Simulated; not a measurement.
## Lattice dynamics of CeSnO3 (model cell, started as cubic perovskite with Ce in the octahedra)

Task: relax CeSnO3 (model cell, started as cubic perovskite with Ce in the octahedra), then find its harmonic phonons.

Calculated with an electronic-structure code; DFT PBEsol, scalar-relativistic, plane waves, PAW; PAW set soft_1.

Most raw output is cut from this account.

The structure was built from a prototype and need not be the compound's stable phase.

## (1) The structure

It takes space group Pm-3m (No. 221, cubic). Conventional cell: a = 4.449 Å, b = 4.449 Å, c = 4.449 Å, α = 90.00°, β = 90.00°, γ = 90.00°. Nearest to Sn lie 12 O at 3.15 Å. Nearest to Ce lie 6 O at 2.22 Å. Nearest to O lie 2 Ce at 2.22 Å. Farther neighbours and most contacts between anions are not listed.

## (2) Bringing the structure to rest

The cell and atoms are relaxed, since residual forces and stress would shift the frequencies.

input.yaml

```yaml
crystal:
  lattice:
    - [4.4492, 0.0, 0.0]
    - [0.0, 4.4492, 0.0]
    - [0.0, 0.0, 4.4492]
  atoms:
    - { symbol: Sn, position: [0.0, 0.0, 0.0] }
    - { symbol: Ce, position: [0.5, 0.5, 0.5] }
    - { symbol: O, position: [0.5, 0.5, 0.0] }
    - { symbol: O, position: [0.5, 0.0, 0.5] }
    - { symbol: O, position: [0.0, 0.5, 0.5] }
kpoints:
  mp_grid: { grid: [6, 6, 6] }
hamiltonian:
  xc: pbesol
  pseudopotentials: { kind: paw, paw: { folder: soft_1 }, xc_functional: pbe }
scf:
  occupations: { method: gaussian, width: 0.02 }
output:
  forces: true
  stress: true
  eigenvalues: true
relax:
  adjacent_minimum: "off"
  f_tol: 0.005
  max_steps: 80
  cell: { stress_tol: 0.05 }
```

On the command line:

```bash
> dft run input.yaml --threads 8 --pin off --max-ram 16384MiB --backend cpu --events-out ev --progress --plain --runs-dir out
```

It took 4 s on 8 threads of Intel Xeon 6975P-C (Granite Rapids), shared host; peak memory 0.56 GiB.

Step by step:

```tsv
step	energy less that of the first step (eV)	largest force component (eV/Å)	pressure (GPa)	volume (Å³)
1	0.0000	0.0000	-6.24	88.07
2	-0.0567	0.0000	5.45	80.08
3	-0.1037	0.0000	-0.43	83.62
4	-0.1045	0.0000	-0.03	83.35
5*	-0.0987	0.0000	-0.16	83.35
6	-0.0990	0.0000	0.00	83.25
7*	-0.0987	0.0000	-0.01	83.25
```

Relaxation steps marked * repeat the geometry before them on a plane-wave basis chosen anew for their cell, so energy and pressure can jump there.

The run keeps the 48 symmetry operations that it works with, so distortions that break them were not tested.

```tsv
conventional cell, symmetrised	before	after	change
a (Å)	4.449	4.366	-1.9 %
b (Å)	4.449	4.366	-1.9 %
c (Å)	4.449	4.366	-1.9 %
volume (Å³/atom)	17.61	16.65	-5.5 %
```

The relaxed structure:

```xyz
5
Lattice="4.3664 0.0000 0.0000 0.0000 4.3664 0.0000 0.0000 0.0000 4.3664" Properties=species:S:1:pos:R:3 pbc="T T T"
Sn    0.0000    0.0000    0.0000
Ce    2.1832    2.1832    2.1832
O     2.1832    2.1832    0.0000
O     2.1832    0.0000    2.1832
O     0.0000    2.1832    2.1832
```

This step gave:

- pressure: -0.005014 GPa
- gap on the k-mesh: 1.189 eV
- volume per atom: 16.65 Å³
- direct gap on mesh: 1.198 eV

In this step the volume went from 17.61 to 16.65 Å³/atom.

## (3) Relaxing to small forces for the phonons, k-mesh 8×8×8

Phonons need a cell at rest on their own settings, so the relaxation is repeated with tight tolerances on forces and stress on the k mesh and occupations of the first response run.

input.yaml, the sections that differ from step 2:

```yaml
crystal:
  lattice:
    - [4.366378742, 0.0, 0.0]
    - [0.0, 4.366378742, 0.0]
    - [0.0, 0.0, 4.366378742]
  atoms:
    - { symbol: Sn, position: [0.0, 0.0, 0.0] }
    - { symbol: Ce, position: [0.5, 0.5, 0.5] }
    - { symbol: O, position: [0.5, 0.5, 0.0] }
    - { symbol: O, position: [0.5, 0.0, 0.5] }
    - { symbol: O, position: [0.0, 0.5, 0.5] }
kpoints:
  mp_grid: { grid: [8, 8, 8] }
scf:
  occupations: { method: fixed }
relax:
  adjacent_minimum: "off"
  f_tol: 0.001
  max_steps: 60
  cell: { stress_tol: 0.01 }
# hamiltonian, output: as in step 2
```

Wall time 1.8 s (8 threads); peak memory 0.58 GiB; 9.1 s of CPU time.

Little changed from the start: no atom moved by 0.005 Å and no cell edge by 0.1 %.

This step gave:

```yaml
pressure: -0.007439 GPa
```

The forces vanish by symmetry and the pressure is -0.007 GPa, within the tolerances set. The cell now holds 16.65 Å³/atom.

## (4) A first phonon run

The phonons are first tried on the mesh that the gap suggested.

input.yaml: that of step 3 with these lines changed.

```diff
@@ -19,9 +19,6 @@
 output:
-  forces: true
-  stress: true
   eigenvalues: true
-relax:
-  adjacent_minimum: "off"
-  f_tol: 0.001
-  max_steps: 60
-  cell: { stress_tol: 0.01 }
+phonons:
+  method: dfpt
+  dielectric: true
+  rigid_motions: translations
```

The job ended after 28 s (8 threads; peak memory 2 GiB; 3 min of CPU time).

Numbers from this step:

* sum-rule residual before enforcement: 2.45e-5 eV/Å²
* miss of the charge sum rule: 0.003207 e
* estimated error of the dielectric tensor: 0.03273
* estimated error of the Born charges: 0.03464 e
* point group: m-3m
* highest optical mode at the zone centre (no LO-TO term): 510.8 cm⁻¹
* lowest optical zone-centre mode: -196.6 cm⁻¹
* mean high-frequency dielectric constant: 8.603
* largest Born charge (third of the trace): 5.210 e
* top of the zone-centre spectrum with the field: 619.9 cm⁻¹

The highest optical mode at Γ without the field comes at 510.8 cm⁻¹, but the log warns of the mesh: “the force constants stand on the 8×8×8 k-mesh, whose period is 12.23 times the interband length at k = (0.0000, 0.0000, -0.5000), direct gap 1.198 eV, under 14: take them and everything formed from them as unconverged”.

## (5) Tight relaxation, k-mesh 12×12×12

The k mesh is raised to 12×12×12 since a zone-centre run on the first mesh warned that it was too coarse for the force constants, and the cell is relaxed again on it.

input.yaml, the sections that differ from step 4:

```yaml
kpoints:
  mp_grid: { grid: [12, 12, 12] }
output:
  forces: true
  stress: true
  eigenvalues: true
  write_density: true
  write_potential: true
  elf: true
  volumetric_format: npy
relax:
  adjacent_minimum: "off"
  f_tol: 0.001
  max_steps: 60
  cell: { stress_tol: 0.01 }
# crystal, hamiltonian, scf: as in step 4
# phonons: removed
```

Elapsed: 2.8 s, on 8 threads; peak memory 0.63 GiB; 16 s of CPU time.

Little changed from the start: no atom moved by 0.005 Å and no cell edge by 0.1 %.

Numbers from this step:

```
pressure : -0.008235 GPa
```

The forces vanish by symmetry and the pressure is -0.008 GPa, within the tolerances set. The cell now holds 16.65 Å³/atom.

## (6) Linear response at the zone centre

The zone centre comes first: it holds the modes that light can see, as far as symmetry allows. The response to a homogeneous field gives the Born charges and the dielectric tensor.

input.yaml, the sections that differ from step 5:

```yaml
output:
  eigenvalues: true
phonons:
  method: dfpt
  dielectric: true
  rigid_motions: translations
# crystal, kpoints, hamiltonian, scf: as in step 5
# relax: removed
```

The job ended after 73 s (8 threads; peak memory 5.1 GiB; 8.1 min of CPU time).

This step gave:

- sum-rule residual before enforcement: 4.62e-5 eV/Å²
- miss of the charge sum rule: 7.53e-5 e
- estimated error of the dielectric tensor: 0.02771
- estimated error of the Born charges: 0.01870 e
- mean high-frequency dielectric constant: 8.606
- largest Born charge (third of the trace): 5.209 e
- top of the zone-centre spectrum with the field: 619.8 cm⁻¹

Without the LO-TO term. Patterns of degenerate modes are one choice out of their space. The modes at Γ (shares of kinetic energy by element, %) (negative means imaginary):

```tsv
mode	frequency (cm⁻¹)	symmetry	Sn %	Ce %	O %
1	-196.6	T1u	32	1	68
2	-196.6	T1u	32	1	68
3	-196.6	T1u	32	1	68
4	-139.7	T2u	0	0	100
5	-139.7	T2u	0	0	100
6	-139.7	T2u	0	0	100
7	0.0	acoustic	39	46	16
8	0.0	acoustic	39	46	16
9	0.0	acoustic	39	46	16
10	138.9	T1u	30	47	23
11	138.9	T1u	30	47	23
12	138.9	T1u	30	47	23
13	510.8	T1u	0	6	94
14	510.8	T1u	0	6	94
15	510.8	T1u	0	6	94
```

Displacements in mode 1 (-196.6 cm⁻¹), the largest set to 1:
```
Sn1  0.01 -0.36  0.25
Ce2  0.00  0.05 -0.04
O3  -0.02  1.00 -0.13
O4  -0.02  0.19 -0.70
O5   0.00  1.00 -0.70
```

Displacements in mode 13 (510.8 cm⁻¹), the largest set to 1:
```
Sn1  0.00  0.00 -0.01
Ce2  0.00 -0.04 -0.09
O3   0.00 -0.04  1.00
O4   0.00  0.50 -0.09
O5   0.00 -0.04 -0.09
```

Optical modes at the zone centre, without and with the macroscopic field of the longitudinal modes; each column is sorted by frequency, so a row need not hold one and the same mode. Modes with and without the field, by row:

```tsv
rank among optical modes	no field (cm⁻¹)	q along (1, 0, 0) (cm⁻¹)
1	-196.6	-196.6
2	-196.6	-196.6
3	-196.6	-139.7
4	-139.7	-139.7
5	-139.7	-139.7
6	-139.7	-45.7
7	138.9	138.9
8	138.9	138.9
9	138.9	180.6
10	510.8	510.8
11	510.8	510.8
12	510.8	619.8
```

Born charge (rows field, columns displacement) (e), principal values of the symmetric part by kind of site:

```tsv
atom	atoms with these values	low	middle	high	mean
Sn1	1	4.25	4.25	4.25	4.25
Ce2	1	5.21	5.21	5.21	5.21
O3	3	-4.97	-2.24	-2.24	-3.15
```

In full for Ce2:

```
5.21 0.00 0.00
0.00 5.21 0.00
0.00 0.00 5.21
```

High-frequency dielectric tensor:

```
8.61 0.00 0.00
0.00 8.61 0.00
0.00 0.00 8.61
```

Transverse modes; imaginary modes are left out. Lines of the infrared spectrum (strongest = 100):

```tsv
position (cm⁻¹)	label	relative intensity
139	T1u	7.3
511	T1u	100
```

Before it was imposed, the acoustic sum rule was missed by 4.6e-5 eV/Å² and the charge sum rule by 7.5e-5 e. Small misses are needed for a sound result but don't prove that mesh and cutoff are converged. Against the first mesh the highest mode moved by +0.0 cm⁻¹. The lowest optical mode is imaginary, 196.6i cm⁻¹, so the energy falls along it.

## (7) Phonons on a q mesh

Stability and thermal properties need the whole zone. Linear response on a 4×4×4 q mesh gives force constants as far as a supercell of that size would, and the tensors from the zone-centre run are typed in so that the long-range dipole term is interpolated apart.

input.yaml, the sections that differ from step 6:

```yaml
phonons:
  method: dfpt
  qmesh: [4, 4, 4]
  temperatures: { t_max: 1000, t_step: 50 }
  qpath:
    path:
      - [[0.0, 0.0, 0.0], [0.0, 0.5, 0.0], [0.5, 0.5, 0.0], [0.0, 0.0, 0.0], [0.5, 0.5, 0.5], [0.0, 0.5, 0.0]]
      - [[0.5, 0.5, 0.5], [0.5, 0.5, 0.0]]
    npoints: 10
  non_analytic_term:
    high_frequency_dielectric_tensor: [[8.6063, 0.0, 0.0], [0.0, 8.6063, 0.0], [0.0, 0.0, 8.6063]]
    born_effective_charges:
      - { species: Sn, tensor: [[4.2489, 0.0, 0.0], [0.0, 4.2489, 0.0], [0.0, 0.0, 4.2489]] }
      - { species: Ce, tensor: [[5.2086, 0.0, 0.0], [0.0, 5.2086, 0.0], [0.0, 0.0, 5.2086]] }
      - { species: O, tensor: [[-2.2418, 0.0, 0.0], [0.0, -2.2418, 0.0], [0.0, 0.0, -4.9739]] }
      - { species: O, tensor: [[-2.2418, 0.0, 0.0], [0.0, -4.9739, 0.0], [0.0, 0.0, -2.2418]] }
      - { species: O, tensor: [[-4.9739, 0.0, 0.0], [0.0, -2.2418, 0.0], [0.0, 0.0, -2.2418]] }
    source: "zone-centre run at this cell"
# crystal, kpoints, hamiltonian, scf, output: as in step 6
```

Elapsed: 13 min, on 8 threads; peak memory 9.1 GiB; 1.5 h of CPU time.

Numbers from this step:

```yaml
sum_rule_residual_before_enforcement: 3.26e-5 eV/Å²
lowest_frequency_on_the_path: -236.8 cm⁻¹
highest_frequency_on_the_path_or_at_a_solved_wavevector: 762.7 cm⁻¹
lowest_mode_on_the_q_mesh_acoustic_modes_at_gamma_apart: -236.8 cm⁻¹
```

Frequencies (cm⁻¹) solved at each irreducible wavevector; negative means imaginary. Frequencies by wavevector, by row:

```tsv
q in reciprocal lattice units	star	mode 1	mode 2	mode 3	mode 4	mode 13	mode 14	mode 15
0 0 0	1	-196.6	-196.6	-196.6	-139.7	510.8	510.8	510.8
0 0 0.25	6	-180.1	-180.1	-128.6	-126.5	511	511	642.4
0 0 -0.5	3	-158.4	-158.4	-123.2	-123.2	511.1	511.1	662.4
0 0.25 0.25	12	-207.7	-164.9	-160.6	-120.5	488.8	511.2	680.4
0 0.25 -0.5	12	-210.4	-157.4	-155.5	-132.7	480.7	511.3	701.2
0 -0.5 -0.5	3	-236.8	-183.2	-183.2	-65.7	463	511.6	727.2
0.25 0.25 0.25	8	-197.1	-197.1	-188.8	-126.4	486.7	486.7	709.7
0.25 0.25 -0.5	12	-206.8	-204.1	-179	-142.5	474.6	484.7	728
0.25 -0.5 -0.5	6	-236	-205.3	-205.3	-137.3	458.6	478.4	747.3
-0.5 -0.5 -0.5	1	-235.2	-235.2	-235.2	-147.8	454.1	454.1	762.7
```

Interpolated from a 4×4×4 q mesh, with the LO-TO term (at Γ the limit along the path; where Γ stands inside the path, tables give the limit on arrival). Phonon branches along the path, in cm⁻¹:

```tsv
point	branch 1	branch 2	branch 3	branch 4	branch 12	branch 13	branch 14	branch 15
Γ	-197	-197	-140	-140	181	511	511	620
halfway	-180	-180	-129	-126	226	511	511	642
X	-158	-158	-123	-123	267	511	511	662
halfway	-210	-157	-156	-133	260	481	511	701
M	-237	-183	-183	-66	241	463	512	727
halfway	-208	-165	-161	-120	230	489	511	680
Γ	-197	-197	-140	-140	181	511	511	620
halfway	-197	-197	-189	-126	229	487	487	710
R	-235	-235	-235	-148	222	454	454	763
halfway	-207	-204	-179	-142	251	474	485	728
X	-158	-158	-123	-123	267	511	511	662
jump to R	-235	-235	-235	-148	222	454	454	763
halfway	-236	-205	-205	-137	233	459	478	747
M	-237	-183	-183	-66	241	463	512	727
```

Tetrahedra on a 16×16×16 mesh, mean over bins of 10 cm-1. Interpolated from a 4×4×4 q mesh. Phonon density of states against wavenumber; read off at these points:

wavenumber (cm⁻¹), phonon density of states (1/cm⁻¹/cell) and a bar:
```
     -235     0.0110 #####
     -205     0.0306 ###############
     -185     0.0448 ######################
     -165     0.0353 ##################
     -135     0.0547 ###########################
     -115     0.0553 ############################
      -95     0.0100 #####
      -65     0.0053 ###
      -25     0.0035 ##
        5     0.0035 ##
       45     0.0187 #########
       75     0.0202 ##########
      105     0.0290 ##############
      135     0.0379 ###################
      145     0.0350 #################
      175     0.0306 ###############
      215     0.0271 #############
      245     0.0330 ################
      285     0.0000 
      315     0.0000 
      355     0.0000 
      385     0.0000 
      425     0.0000 
      455     0.0047 ##
      485     0.0293 ###############
      505     0.0603 ##############################
      525     0.0000 
      555     0.0000 
      595     0.0000 
      625     0.0007 
      665     0.0073 ####
      695     0.0100 #####
      735     0.0087 ####
      765     0.0003
```

The partial phonon density of states has structure finer than the step of the table below, so its rows give means over 50 cm⁻¹, whole bins alone (the curve runs from -246 to 794 cm⁻¹). Peaks (cm⁻¹: height): Ce 133.7: 0.0159, 225.3: 0.0158, 506.6: 0.00248; O -186.8: 0.0347, -121.4: 0.0383, 146.8: 0.013, 506.6: 0.0424, 722.4: 0.0118; Sn -134.4: 0.0218, 55.2: 0.0126.

Phonopy on the run's constants, 13x13x13 mesh, Gaussian sigma 7.4 cm-1. Interpolated from a 4×4×4 q mesh. Partial phonon density of states against wavenumber; means over each step; values in 1/cm⁻¹/cell:

```tsv
wavenumber (cm⁻¹)	Ce	O	Sn
-200	1.1e-4	0.0290	0.00492
-150	2.4e-4	0.0268	0.0136
-100	3.3e-4	0.0161	0.00702
-50	1.8e-4	0.00101	0.00412
0	3.7e-4	3.5e-4	0.00210
50	0.00459	0.00370	0.0104
100	0.0116	0.00848	0.00732
150	0.0150	0.0124	0.00593
200	0.0148	0.0112	0.00332
250	0.0108	0.00822	0.00107
300	1.0e-4	6.4e-5	2.7e-6
350	0	0	0
400	0	0	0
450	1.0e-4	0.00879	1.1e-7
500	0.00138	0.0293	7.7e-6
550	2.3e-5	3.6e-4	0
600	8.9e-6	1.2e-4	7.9e-7
650	1.6e-4	0.00412	2.7e-5
700	1.8e-4	0.0101	2.7e-5
750	4.5e-5	0.00516	1.4e-6
```

Symmetry leaves 10 wavevectors to solve. The lowest mode among them, the acoustic zeros apart, lies at q = (0, -0.5, -0.5) and is imaginary, 236.8i cm⁻¹, so the energy falls along it.

## (8) Outcome

```
space group after relaxation (within 0.01 Å)            : Pm-3m
volume per atom                                         : 16.6 Å³
gap on the k-mesh                                       : 1.19 eV
highest optical mode at the zone centre (no LO-TO term) : 511 cm⁻¹
top of the zone-centre spectrum with the field          : 620 cm⁻¹
lowest optical zone-centre mode                         : -197 cm⁻¹
mean high-frequency dielectric constant                 : 8.61
largest Born charge (third of the trace)                : 5.21 e
lowest mode on the q mesh (acoustic modes at Γ apart)   : -237 cm⁻¹
highest frequency on the path or at a solved wavevector : 763 cm⁻¹
imaginary modes on the 4×4×4 q mesh                     : yes
```

What this shows: Modes are clearly imaginary (beyond 10i cm⁻¹) at 10 of the 10 irreducible wavevectors, most at q = (0, -0.5, -0.5) (236.8i cm⁻¹), so this structure is not a minimum of the energy. Without the field, the optical modes at Γ span -197 to 511 cm⁻¹ (negative means imaginary). The highest mode in this list at Γ, 510.8 cm⁻¹, is mostly motion of O (94 % of the kinetic energy). With the macroscopic field of the longitudinal modes the top of the zone-centre spectrum lies at 620 cm⁻¹, against 511 cm⁻¹ without it. Among the real modes, the strongest infrared line is at 511 cm⁻¹. The 4f shell is treated without a U, so valence and screening may be off. Spin-orbit coupling is left out, which can matter for the heavy elements here. The PAW files were made for PBE and serve the other functionals too. The starting cell was built on a prototype and not taken from a measurement, so the phase need not exist. These are harmonic frequencies at zero temperature: anharmonic shifts, linewidths and thermal expansion are left out.

[Logs are printed without paths, hosts, clocks, repeated set-up lines and the standing remarks that a program may print on its own settings, such as how far it seeks lower states.]

[Hosts, paths, dates, database ids (printed as entryN), source tags and the programs' standing remarks are cut or masked in the printed files.]
